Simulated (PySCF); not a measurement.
Delta-SCF ions had no search for a lower state. Excitations are Tamm–Dancoff values on a coarser integration grid. The basis has no diffuse functions, so Rydberg states are missing or too high.

Cartesian coordinates (Å):
SMILES: C=C(O)CC#N
```xyz
11

C      0.8593     0.9350     0.9919
C      0.0727     0.5075     0.0178
O     -0.1121     1.1246    -1.1737
C     -0.7627    -0.7373     0.0990
C     -0.3615    -1.7461    -0.8782
N     -0.0460    -2.5494    -1.6280
H      0.9552     0.3733     1.9073
H      1.4313     1.8487     0.8991
H      0.4647     1.8926    -1.2455
H     -1.8082    -0.4810    -0.0856
H     -0.6926    -1.1678     1.0959
```
Charge 0, spin multiplicity 1.

### Question
What is the computed LUMO, T1 excitation (TDA), vertical ionisation energy (Delta-SCF), HOMO and total energy (CAM-B3LYP-D3(BJ)/def2-TZVP in PySCF)?

### Answer

```yaml
LUMO: 1.13 eV
T1 excitation (TDA): 4.39 eV
vertical ionisation energy (Delta-SCF): 9.71 eV
HOMO: -8.74 eV
total_energy: -285.3539 Ha
```
